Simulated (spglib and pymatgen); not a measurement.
This cell was written in a non-standard basis with a shifted origin.

```xyz
16
Lattice="0.0000 0.0000 13.7341 2.1165 5.3153 0.0000 -4.2330 0.0000 0.0000" Properties=species:S:1:pos:R:3 pbc="T T T"
Ge    -1.8656     0.7818     9.9564
Ge    -1.8656     0.2938     5.9632
Ge    -1.8656     3.1981     3.0894
Ge    -1.8656     3.6861    12.8303
Ge    -1.8656     3.1981     8.8371
Ge    -1.8656     0.7818     1.9700
Lu     0.2509     1.1693     4.0899
Lu     0.2509     1.1693     7.8366
Lu     0.2509     2.8106     0.9695
Lu    -1.8656     3.5469     5.9632
Lu    -1.8656     0.4330    12.8303
Lu     0.2509     2.8106    10.9570
Ru     0.2509     4.2488     8.2467
Ru     0.2509     4.2488     3.6798
Ru    -1.8656     5.0463     1.3796
Ru    -1.8656     5.0463    10.5469
```

Problem. Reduce this cell to its standard setting and name the space group.

Solution. Orthorhombic, point group mmm, Pearson symbol oS32; the primitive cell holds 16 atoms. Sites, in one of the equivalent choices of origin:

Space group Cmcm (No. 63); a = 4.2330 Å, b = 10.6306 Å, c = 13.7341 Å, α = 90.00°, β = 90.00°, γ = 90.00°

```csv
atom,site,symmetry,x,y,z
Lu,8f,m..,0.0000,0.0772,0.6136
Lu,4c,m2m,0.0000,0.6465,0.2500
Ge,8f,m..,0.0000,0.6137,0.0407
Ge,4c,m2m,0.0000,0.3404,0.2500
Ru,8f,m..,0.0000,0.2125,0.0837
```

The structure is the DFT-relaxed one (GGA, GGA+U or r2SCAN) of Materials Project entry mp-1188368. (spglib and pymatgen; tolerance 0.01 Å.)
